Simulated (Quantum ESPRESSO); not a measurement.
K2ScInCl6, space group Fm-3m (No. 225):

```
CELL_PARAMETERS angstrom
      0.00000     5.51180     5.51180
      5.51180     0.00000     5.51180
      5.51180     5.51180     0.00000
ATOMIC_POSITIONS crystal
  K  0.75000 0.75000 0.75000
  K  0.25000 0.25000 0.25000
  Sc 0.00000 0.00000 0.00000
  In 0.50000 0.50000 0.50000
  Cl 0.77334 0.22666 0.22666
  Cl 0.22666 0.77334 0.77334
  Cl 0.22666 0.77334 0.22666
  Cl 0.77334 0.22666 0.77334
  Cl 0.22666 0.22666 0.77334
  Cl 0.77334 0.77334 0.22666
```
The cell comes from the Materials Project (a computed structure). It is K2ScInCl6 in Fm-3m; whether this form has been observed was not checked. Stability against distortions was not tested. The run has no spin polarisation.

```csv
site,Wyckoff letter,site symmetry
K,c,-43m
Sc,a,m-3m
In,b,m-3m
Cl,e,4mm
```

Cores are frozen. Against all-electron runs on small test molecules, this scheme's |Vzz| missed by −3 to −9 % on Cl.

Q: Where does symmetry force the field gradient to vanish or to be axial, and what does the PAW reconstruction of the field gradient on a scalar-relativistic PBE ground state (a modified build of Quantum ESPRESSO, JTH datasets) give?

A: 
| site | by symmetry | Vzz (a.u.) | η_Q |
|---|---|---|---|
| K | vanishes (cubic site) | 0 | – |
| Sc | vanishes (cubic site) | 0 | – |
| In | vanishes (cubic site) | 0 | – |
| Cl | axial, η = 0 (an axis of order 3 or more) | 0.622 | 0.00 |
